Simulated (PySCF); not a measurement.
Gas-phase reaction: 3 GaH(CH3)2 → 3 GaH3 + C6H6 + 6 H

Computed with PySCF and rigid-rotor harmonic-oscillator thermochemistry at 1 bar. † marks an energy on the PBE0/def2-TZVP geometry and frequencies; other levels use their own. MP2 freezes the core. 6-31G* has spherical d functions here. Open shells (unrestricted): H (multiplicity 2); the rest are closed-shell singlets. B3LYP is the form with VWN-RPA correlation. Ga: all electrons, no relativistic terms. GaH(CH3)2, GaH3: computed as isolated molecules; such fragments, hydroxides, amides, oligomers or adducts are transient or little studied in the gas. MP2 isn't extrapolated to the basis-set limit.

```json
[
 {"level": "B3LYP/6-31G*", "ΔH°(298 K), kJ": "1671"},
 {"level": "BLYP/def2-TZVP†", "ΔH°(298 K), kJ": "(withheld)"},
 {"level": "M06-2X/def2-TZVP†", "ΔH°(298 K), kJ": "1715"},
 {"level": "MP2/def2-SVP†", "ΔH°(298 K), kJ": "1534"},
 {"level": "MP2/def2-TZVPP†", "ΔH°(298 K), kJ": "(withheld)"},
 {"level": "PBE/def2-SVP", "ΔH°(298 K), kJ": "1600"},
 {"level": "PBE/def2-TZVP†", "ΔH°(298 K), kJ": "(withheld)"},
 {"level": "PBE0/def2-SVP†", "ΔH°(298 K), kJ": "1629"},
 {"level": "r2SCAN/def2-TZVP†", "ΔH°(298 K), kJ": "(withheld)"},
 {"level": "ωB97M-V/def2-TZVP†", "ΔH°(298 K), kJ": "1692"}
]
```

**Question.** Fill in the missing entries.

**Answer.** 
- BLYP/def2-TZVP†, ΔH°(298 K), kJ: 1624
- MP2/def2-TZVPP†, ΔH°(298 K), kJ: 1646
- PBE/def2-TZVP†, ΔH°(298 K), kJ: 1634
- r2SCAN/def2-TZVP†, ΔH°(298 K), kJ: 1678
